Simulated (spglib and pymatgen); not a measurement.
## Cs$_{2}$CuF$_{4}$ structure problem

An unreduced description of a crystal follows.

```
CELL_PARAMETERS angstrom
      3.34607    -6.16441     3.16574
     -0.71603    -6.10253     4.63298
      1.20876   -13.51874     3.91667
ATOMIC_POSITIONS crystal
  Cs 0.17982 0.29453 0.20608
  Cs 0.17982 0.29453 0.91480
  Cu 0.17982 0.29453 0.56044
  F  0.17982 0.29453 0.69435
  F  0.67982 0.79453 0.06044
  F  0.17982 0.29453 0.42653
  F  0.67982 0.79453 0.56044
```

Task: Find the space group, the conventional cell and the occupied Wyckoff positions.

Result: Tetragonal, point group 4/mmm, Pearson symbol tI14; the primitive cell holds 7 atoms. Sites, in one of the equivalent choices of origin:

Space group I4/mmm (No. 139); a = 4.3194 Å, b = 4.3194 Å, c = 14.1265 Å, α = 90.00°, β = 90.00°, γ = 90.00°

| atom | site | symmetry | x | y | z |
|---|---|---|---|---|---|
| Cs | 4e | 4mm | 0.0000 | 0.0000 | 0.3544 |
| Cu | 2a | 4/mmm | 0.0000 | 0.0000 | 0.0000 |
| F | 4e | 4mm | 0.0000 | 0.0000 | 0.1339 |
| F | 4c | mmm. | 0.0000 | 0.5000 | 0.0000 |

Structure: Materials Project mp-1025265, relaxed with DFT. Worked out with spglib and pymatgen to 0.01 Å.
